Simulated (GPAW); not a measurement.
# Polarising Mg/Ag(111) with a field along the normal

The dipole of the cell at several fields, atoms fixed. What does the strongest field give, and what length does the slope stand for?

Set-up. GPAW 26.7.0, plane waves (400 eV), PAW setups, PBE, 12×12 mesh, a dipole layer in the vacuum; geometry relaxed without an applied field with GPAW. The cell's area is 7.24 Å², and e/ε0 = 180.95 V Å.

The runs, one held back:

| field (V/Å) | dipole (e Å) |
| --- | --- |
| −0.2 | −0.0865 |
| −0.1 | −0.0336 |
| −0.05 | −0.0072 |
| 0.05 | 0.0457 |
| 0.1 | 0.0722 |
| 0.2 | 0.1250 |
| 0.3 | ? |

Q: What is the dipole at 0.3 V/Å?

**Working.** A line through the 6 points has the slope α = 0.529 e Å per V/Å and the intercept p₀ = 0.0193 e Å (r.m.s. residual 2.7e−05). At 0.3 V/Å it gives p = 0.0193 + 0.529 × 0.3 = 0.1779 e Å; the run gives 0.1779 e Å, so the response stays linear to 0.0 % of the induced part. Dividing by ε0 and the area: α/(ε0 A) = 0.529 × 180.95 / 7.24 = 13.21 Å, against 9.64 Å between the outer nuclei.

Caveats: This is the electronic response alone; ions that move would add to it in polar layers. No run was spin-polarised, so magnetic states weren't tested.

Measured cost of this study's runs, whether or not they are used above (GPAW, PBE, MgAg4, 5 atoms, k-mesh 12×12, cutoff 400 eV), all on 1 thread of Intel Xeon Platinum 8581C at 2.10GHz (Emerald Rapids), shared host:

| run | runs | wall time |
| --- | --- | --- |
| relaxation | 1 | 14 min |
| whole script | 8 | 86 s to 6.2 min each |
